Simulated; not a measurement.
# GeSbH (heterobilayer): converging the G0W0 gap

Aim: see how the G0W0 gap of GeSbH (heterobilayer) on PBE moves with empty bands and screening cutoff, and what each rung costs.

Method: G0W0 on PBE, plane waves, PAW; PAW set soft_1.

## (1) The starting structure

The cell holds 6 atoms: 2 Sb, 2 Ge and 2 H. Cell: a = 4.064 Å, b = 4.064 Å, c = 38.300 Å, α = 90.0°, β = 90.0°, γ = 120.0°. Regions: layer 1 (Sb-hc), 2 atoms (2 Sb); layer 2 (GeH), 4 atoms (2 Ge and 2 H). Vacuum lies along c.

The structure was relaxed with PBE-D3(BJ). The runs that relaxed it are not among those shown. Spin-orbit coupling is left out unless a step names it. The Coulomb interaction is cut off across the vacuum.

## (2) 326 empty bands, screening to 41 eV

Now the one-shot GW correction: screening in the RPA, then the self-energy of the levels asked for. This step takes PAW set soft_1 files.

The input, input.yaml:

```yaml
crystal:
  lattice:
    - [4.0644251957, 0.0, 0.0]
    - [-2.0322125979, 3.5198954713, 0.0]
    - [0.0, 0.0, 38.3]
  atoms:
    - { symbol: Sb, position: [0.3333333333, 0.6666666667, 0.4443031683] }
    - { symbol: Sb, position: [0.6666666667, 0.3333333333, 0.4012844189] }
    - { symbol: Ge, position: [0.3333333333, 0.6666666667, 0.5582032884] }
    - { symbol: Ge, position: [0.6666666667, 0.3333333333, 0.5392651658] }
    - { symbol: H, position: [0.3333333333, 0.6666666667, 0.5987155811] }
    - { symbol: H, position: [0.6666666667, 0.3333333333, 0.4987411953] }
  periodic: [true, true, false]
kpoints:
  mp_grid: { grid: [3, 3, 1] }
hamiltonian:
  xc: pbe
  pseudopotentials: { kind: paw, paw: { folder: soft_1 } }
scf:
  occupations: { method: fixed }
gw:
  n_empty_bands: 326
  ecut_chi: 41
  qp_bands: [v2, c2]
  qp_kpoints: band_edges
  screening: { model: contour_deformation }
```

Command:

```bash
$ dft run input.yaml --threads 8 --pin off --max-ram 17510MiB --backend cpu --events-out ev --progress --plain --runs-dir out
```

Numbers of over 12 decimals in the logs are rounded to 6 here.

Log:

```text
Engine: dft, aarch64-unknown-linux-gnu
Pseudopotentials: kind: paw
Pseudopotential: Sb, paw, valence charge 15, recommended cutoff 420 eV (normal), soft_1/Sb.paw
Pseudopotential: Ge, paw, valence charge 14, recommended cutoff 420 eV (normal), soft_1/Ge.paw
Pseudopotential: H, paw, valence charge 1, recommended cutoff 420 eV (normal), soft_1/H.paw
Functional definition: PBE
  parameter kappa = 0.804
  parameter beta = 0.066725
  exchange = pbe_x(kappa = kappa, mu = beta*pi^2/3)
  correlation = pbe_c(beta = beta)
Crystal: 6 atoms, lattice volume = 547.933 Å³
Basis set: ecut = 420 eV, 10689 PW (Γ)
Bands: 36, of which v1, the nominal top of the filled ones, is band 30 counted from 1 (29 counted from 0)
Symmetry: 6 space group operations
Space group: P3m1 (ITA 156), of the structure as read, at distance tolerance 8.2e-5 Å
k-points: 3 of 9 (time reversal used)
Non-local potential: Sb, projectors of the file, l = 0: 2, l = 1: 2, l = 2: 2, l = 3: 1
Non-local potential: Ge, projectors of the file, l = 0: 2, l = 1: 2, l = 2: 3, l = 3: 1
Non-local potential: H, projectors of the file, l = 0: 2, l = 1: 1
PAW form: soft (Blöchl's): semilocal exchange-correlation on the pseudo side does not see the compensation charge
PAW one-centre angular grid: Sb, 590 points (default); XC on 64 Gauss nodes
PAW one-centre angular grid: Ge, 590 points (default); XC on 64 Gauss nodes
PAW one-centre angular grid: H, 110 points (default); XC on 64 Gauss nodes
Initial wavefunctions: pseudopotential atomic-orbital guess
Functional: x = pbe(κ = 0.804, μ = 0.219515), c = pbe(β = 0.066725)
SCF iter   1: F=—  HF=-21590.109555 eV  |F-HF|=—  |Δ(HF+E_count)|=         —  Δρ=2.11e-2  dr2=2.43e0  ethr=3.10e-3  ⟨swp⟩=6.3  Hψ=423  notcnv=0  defer=9
preconditioner: auto → Resta (q_TF=auto, 1.887 Å⁻¹)  ε∞=1.8  [insulator: Δε(μ)=0.144 eV  Ē_g=8.188 eV  n_scr=64 (ndim 8)  ℏωp=7.1 eV  f_vac=0.718  ε∞_Penn≈1.8  vacuum switching on, ρ_ref=4.9e-3 e/Å³]
SCF iter   2: F=—  HF=-21589.734048 eV  |F-HF|=—  |Δ(HF+E_count)|=   3.76e-1  Δρ=1.03e-2  dr2=1.58e0  ethr=3.10e-3  ⟨swp⟩=4.0  Hψ=175  notcnv=0  defer=11
SCF iter   3: F=—  HF=-21590.151224 eV  |F-HF|=—  |Δ(HF+E_count)|=   4.17e-1  Δρ=8.96e-3  dr2=8.88e0  ethr=2.64e-3  ⟨swp⟩=4.3  Hψ=193  notcnv=0  defer=10  recentre
SCF iter   4: F=—  HF=-21589.560701 eV  |F-HF|=—  |Δ(HF+E_count)|=   5.91e-1  Δρ=2.13e-3  dr2=1.57e-1  ethr=2.64e-3  ⟨swp⟩=4.0  Hψ=178  notcnv=0  defer=11
SCF iter   5: F=—  HF=-21589.539710 eV  |F-HF|=—  |Δ(HF+E_count)|=   2.10e-2  Δρ=1.58e-3  dr2=6.38e-2  ethr=2.62e-4  ⟨swp⟩=3.0  Hψ=174  notcnv=0  defer=12
SCF iter   6: F=—  HF=-21589.531602 eV  |F-HF|=—  |Δ(HF+E_count)|=   8.11e-3  Δρ=5.74e-4  dr2=8.35e-3  ethr=1.06e-4  ⟨swp⟩=4.3  Hψ=145  notcnv=0  defer=12
SCF iter   7: F=—  HF=-21589.531079 eV  |F-HF|=—  |Δ(HF+E_count)|=   5.24e-4  Δρ=1.95e-4  dr2=2.58e-3  ethr=1.39e-5  ⟨swp⟩=4.0  Hψ=180  notcnv=0  defer=12
SCF iter   8: F=—  HF=-21589.530819 eV  |F-HF|=—  |Δ(HF+E_count)|=   2.60e-4  Δρ=8.41e-5  dr2=3.99e-4  ethr=4.29e-6  ⟨swp⟩=2.3  Hψ=132  notcnv=0  defer=12
SCF iter   9: F=—  HF=-21589.530756 eV  |F-HF|=—  |Δ(HF+E_count)|=   6.29e-5  Δρ=3.11e-5  dr2=4.28e-5  ethr=6.65e-7  ⟨swp⟩=2.3  Hψ=135  notcnv=0  defer=12
SCF iter  10: F=—  HF=-21589.530747 eV  |F-HF|=—  |Δ(HF+E_count)|=   8.73e-6  Δρ=1.06e-5  dr2=8.99e-7  ethr=7.14e-8  ⟨swp⟩=3.7  Hψ=179  notcnv=0  defer=12
SCF iter  11: F=—  HF=-21589.530747 eV  |F-HF|=—  |Δ(HF+E_count)|=   1.56e-7  Δρ=3.15e-6  dr2=1.24e-7  ethr=1.50e-9  ⟨swp⟩=3.0  Hψ=227  notcnv=0  defer=12
SCF iter  12: F=-21589.530747 eV  HF=-21589.530747 eV  |F-HF|=3.93e-8  |Δ(HF+E_count)|=   3.74e-8  Δρ=1.10e-6  dr2=4.46e-8  ethr=1.67e-10  ⟨swp⟩=17.3  Hψ=547  notcnv=0
SCF 1 converged in 12 iterations: F = -21589.530747 eV  dr2 = 4.46e-8
  greatest PAW one-centre occupation: 0.998 electrons in one spin orbital (limit 2), on the Ge atom at site 3 (counted from 0), in its partial waves of l = 2
NSCF: frozen V_eff on 3 k-points
G₀W₀ screening: q 1/3
[... further progress lines ...]
NSCF: frozen V_eff on 1 k-points
SCF converged after 12 iterations
Free energy (F): -21589.530747 eV
Harris-Foulkes:  -21589.530747 eV  (|F-HF|=3.93e-8)
Internal energy: -21589.530747 eV  (E = F + TS)
E sigma→0 (E₀):  -21589.530747 eV
Fermi energy:    -4.521087 eV
--- Per-component energies (eV) ---
  E_band       = -1421.929547
  E_kinetic    = 537.479845
  E_local      = -159801.834522  (includes V_loc(G=0)·N_el)
  E_nonlocal   = 1219.033672
  E_hartree    = 79130.125138
  E_xc         = -356.769946
  E_vxc        = -331.958643  (∫ρ·V_xc dr)
  E_paw        = -13118.620657  (= ΣΔE_a)
  E_vpaw       = -1304.880861  (= ΣTr[D̂ρ^β])
  E_aug_tail   = -0.001560  (compensation charges beyond the density's cutoff)
  E_ewald      = 70801.057283
  E_smearing   = -0.000000  (= −TS)
  E_closure    = -0.000000  (closes the sum)
  Σ components = -21589.530747   (vs F -21589.530747, Δ=0.00e0)
--- Band table (eV) ---
  k-point 0: bands = [... 26 lower, -4.8817, -4.8817, -4.5211, -4.5211, -3.7768, -2.6745, -1.7505 (-1.7505°), -1.7505 (-1.7505°), ... 2 higher]
  k-point 1: bands = [... 26 lower, -7.1872, -6.1121, -5.8512, -5.5557, -3.3892, -2.6608, -1.6210, -1.0643, ... 2 higher]
  k-point 2: bands = [... 26 lower, -8.0410, -7.9326, -6.5246, -6.3443, -3.3250, -1.3902, -1.2957, -0.4713, ... 2 higher]
  ° read free of the cell's end (the report's vacuum.weakly_bound_levels)
--- G₀W₀: contour deformation, 7 samples at zero and on the imaginary axis and 1 off it, 9 q-points, 326 empty bands' worth ---
  eigenvalues of the whole cell's RPA ε∞ on this k-mesh (on a slab, of 1 + 4πα/V) = 1.2119, 15.7535, 15.7535; static W/v taken at q = 0 is 0.228533
  bands read: the sum over 356 bands ends inside a degenerate multiplet in 1 slot, whose members it reads at an even weight; the widest, k=0: bands 356 to 357 (counted from 1) at 1/2 each
  gw.qp_kpoints: band_edges: 3 of 3 stored k-points solved, in 1 pass; an edge of the gap read off the rows below is read off those points alone
    ik  band        ε_KS         Σx   Σc(E_QP)       V_xc       Z   E_QP_lin       E_QP  E_QP is
     0    29     -4.5211   -15.3939     1.6321   -13.8535  0.6929    -4.4299    -4.4293  root
     0    30     -4.5211   -15.3939     1.6321   -13.8535  0.6929    -4.4299    -4.4293  root
     0    31     -3.7768    -9.9967    -3.3930   -13.8388  0.7070    -3.3100    -3.3276  root
     0    32     -2.6745    -8.7527    -3.9195   -13.1125  0.6975    -2.2227    -2.2342  root
     1    29     -5.8512   -15.0405     1.9945   -13.0447  0.6742    -5.8525    -5.8524  root
     1    30     -5.5557   -13.8293     1.5602   -12.2691  0.6839    -5.5558    -5.5559  root
     1    31     -3.3892    -7.4947    -3.3460   -11.0069  0.7077    -3.2213    -3.2230  root
     1    32     -2.6608    -7.6526    -3.8204   -11.7647  0.6967    -2.3653    -2.3692  root
     2    29     -6.5246   -14.2948     2.0414   -12.2144  0.6610    -6.5638    -6.5636  root
     2    30     -6.3443   -14.4408     1.9992   -12.4225  0.6653    -6.3636    -6.3635  root
     2    31     -3.3250    -6.7316    -3.2440   -10.0468  0.7012    -3.2535    -3.2538  root
     2    32     -1.3902    -7.0137    -3.6735   -10.9009  0.7415    -1.1736    -1.1766  root
```

Elapsed: 39 s, on 8 threads of Arm Neoverse V1, shared host; peak memory 3.4 GiB; 4.4 min of CPU time.

The column dr2 measures how far the density is from self-consistency, as an energy; F and HF (Harris–Foulkes) agree once it is small.

This step gave:

| Quantity | Value |
| --- | --- |
| bands summed | 356 |
| plane waves in the screening matrix | 315 |
| q-points in the mesh | 9 |
| G0W0 gap on the mesh | 1.102 eV |
| k of the valence top | 0, 0, 0 |
| k of the conduction bottom | 0, 0, 0 |
| starting gap on the mesh | 0.7443 eV |
| Z at the valence top | 0.6929 |
| Z at the conduction bottom | 0.7070 |
| least direct G0W0 gap on the computed points | 1.102 eV |

The gap on the mesh goes from 0.74 eV to 1.10 eV, a correction of +0.36 eV. Between the two edge states, bare exchange in place of the xc potential would open the gap by 5.38 eV, and correlation takes back 5.03 eV.

## (3) 808 empty bands, screening to 75 eV

Another rung: the empty bands reach about as high as the screening cutoff, so the two stay in balance.

input.yaml: that of step 2 with these lines changed.

```diff
@@ -20,5 +20,6 @@
   occupations: { method: fixed }
+  convergence: { dr2_threshold: 1.0e-10 }
 gw:
-  n_empty_bands: 326
-  ecut_chi: 41
+  n_empty_bands: 808
+  ecut_chi: 75.0
   qp_bands: [v2, c2]
```

Log:

```text
[...]
Crystal: 6 atoms, lattice volume = 547.933 Å³
Basis set: ecut = 420 eV, 10689 PW (Γ)
Bands: 36, of which v1, the nominal top of the filled ones, is band 30 counted from 1 (29 counted from 0)
Symmetry: 6 space group operations
[...]
k-points: 3 of 9 (time reversal used)
[...]
SCF iter   1: F=—  HF=-21590.109555 eV  |F-HF|=—  |Δ(HF+E_count)|=         —  Δρ=2.11e-2  dr2=2.43e0  ethr=3.10e-3  ⟨swp⟩=6.3  Hψ=423  notcnv=0  defer=9
[...]
SCF iter  16: F=-21589.530747 eV  HF=-21589.530747 eV  |F-HF|=1.09e-10  |Δ(HF+E_count)|=  7.28e-11  Δρ=3.18e-8  dr2=3.18e-11  ethr=1.00e-12  ⟨swp⟩=17.0  Hψ=513  notcnv=0
SCF 1 converged in 16 iterations: F = -21589.530747 eV  dr2 = 3.18e-11
[...]
NSCF: frozen V_eff on 3 k-points
G₀W₀ screening: q 1/3
[... further progress lines ...]
[...]
SCF converged after 16 iterations
Free energy (F): -21589.530747 eV
[...]
Internal energy: -21589.530747 eV  (E = F + TS)
E sigma→0 (E₀):  -21589.530747 eV
Fermi energy:    -4.521151 eV
[...]
--- Band table (eV) ---
  k-point 0: bands = [... 26 lower, -4.8817, -4.8817, -4.5212, -4.5212, -3.7767, -2.6745, -1.7506 (-1.7506°), -1.7506 (-1.7506°), ... 2 higher]
  k-point 1: bands = [... 26 lower, -7.1872, -6.1121, -5.8512, -5.5558, -3.3893, -2.6608, -1.6211, -1.0643, ... 2 higher]
  k-point 2: bands = [... 26 lower, -8.0409, -7.9325, -6.5246, -6.3444, -3.3250, -1.3903, -1.2957, -0.4713, ... 2 higher]
  ° read free of the cell's end (the report's vacuum.weakly_bound_levels)
[...]
0    29     -4.5212   -15.3939     1.2956   -13.8535  0.6889    -4.7704    -4.7659  root
     0    30     -4.5212   -15.3939     1.2956   -13.8535  0.6889    -4.7704    -4.7659  root
     0    31     -3.7767    -9.9966    -3.6523   -13.8389  0.7042    -3.5845    -3.5868  root
     0    32     -2.6745    -8.7527    -4.1778   -13.1126  0.6947    -2.4915    -2.4925  root
     1    29     -5.8512   -15.0406     1.7094   -13.0447  0.6696    -6.1441    -6.1376  root
     1    30     -5.5558   -13.8294     1.3019   -12.2691  0.6812    -5.8190    -5.8141  root
     1    31     -3.3893    -7.4947    -3.5369   -11.0069  0.7057    -3.4140    -3.4140  root
     1    32     -2.6608    -7.6526    -4.0137   -11.7647  0.6930    -2.5647    -2.5624  root
     2    29     -6.5246   -14.2948     1.8008   -12.2144  0.6595    -6.8117    -6.8042  root
     2    30     -6.3444   -14.4408     1.7483   -12.4225  0.6635    -6.6214    -6.6144  root
     2    31     -3.3250    -6.7316    -3.4062   -10.0468  0.6995    -3.4154    -3.4160  root
     2    32     -1.3903    -7.0137    -3.8757   -10.9009  0.7610    -1.3789    -1.3788  root
```

Elapsed: 3.8 min, on 8 threads; peak memory 9.5 GiB.

Numbers from this step:

* bands summed: 838
* plane waves in the screening matrix: 781
* q-points in the mesh: 9
* G0W0 gap on the mesh: 1.179 eV
* k of the valence top: 0, 0, 0
* k of the conduction bottom: 0, 0, 0
* starting gap on the mesh: 0.7444 eV
* Z at the valence top: 0.6889
* Z at the conduction bottom: 0.7042
* least direct G0W0 gap on the computed points: 1.179 eV

Against the run with 3×3×1 mesh, 326 empty bands, screening to 41 eV, PAW set soft_1 files, the gap moves by +0.08 eV.

## (4) Side by side

Times are wall times on 8 threads of Arm Neoverse V1, shared host, good to a factor of about two.

```csv
mesh,files,frequency,bands summed,cutoff (eV),start (eV),G0W0 (eV),time,host memory (GiB)
3×3×1,PAW set soft_1,contour deformation,356,41,0.744,1.102,39 s,3.4
3×3×1,PAW set soft_1,contour deformation,838,75,0.744,1.179,3.8 min,9.5
```

How the two edges are built up, in eV (the quasiparticle level is the starting level plus Σx plus Σc less Vxc):

```csv
run,edge,start,Σx,Σc,Vxc,Z,QP
356 bands,valence top,-4.52,-15.39,1.63,-13.85,0.69,-4.43
356 bands,conduction bottom,-3.78,-10.00,-3.39,-13.84,0.71,-3.33
838 bands,valence top,-4.52,-15.39,1.30,-13.85,0.69,-4.77
838 bands,conduction bottom,-3.78,-10.00,-3.65,-13.84,0.70,-3.59
```

## (5) Outcome

```yaml
356_bands_41_ev: 1.102 eV
838_bands_75_ev: 1.179 eV
estimated_limit_in_bands_and_cutoff: 1.24 eV
mesh_and_start: 3×3×1, PBE
```

**Reading.** A line in one over the bands through the two rungs gives 1.24 eV, +0.06 eV from the top rung; with two points alone it is an unchecked estimate. The rungs stand 0.13 eV (356 bands) and 0.06 eV (838 bands) from it. From 356 to 838 bands the gap moves by +0.08 eV while the time grows 5.9-fold. Σc changes by −0.34 eV at the valence top and −0.26 eV at the conduction bottom, so the levels themselves move more than the gap between them. The mesh in the plane is coarse for a sheet; gap and any exciton binding can still move on denser ones. The many-body steps are scalar-relativistic: spin-orbit coupling is not in them.

[Paths, hosts, dates, memory and timing lines, banners, echoed tables and standing remarks are left out of the program output.]

[Logs are printed without paths, hosts, clocks, repeated set-up lines and the standing remarks that a program may print on its own settings, such as how far it seeks lower states.]

[Runs of the session that timed out or met a known fault of the program may be left out.]

[Cells called generated may have been cut or substituted from an entry of the Crystallography Open Database or the Materials Project.]

[Hosts, paths, dates, database ids (printed as entryN), source tags and the programs' standing remarks are cut or masked in the printed files.]
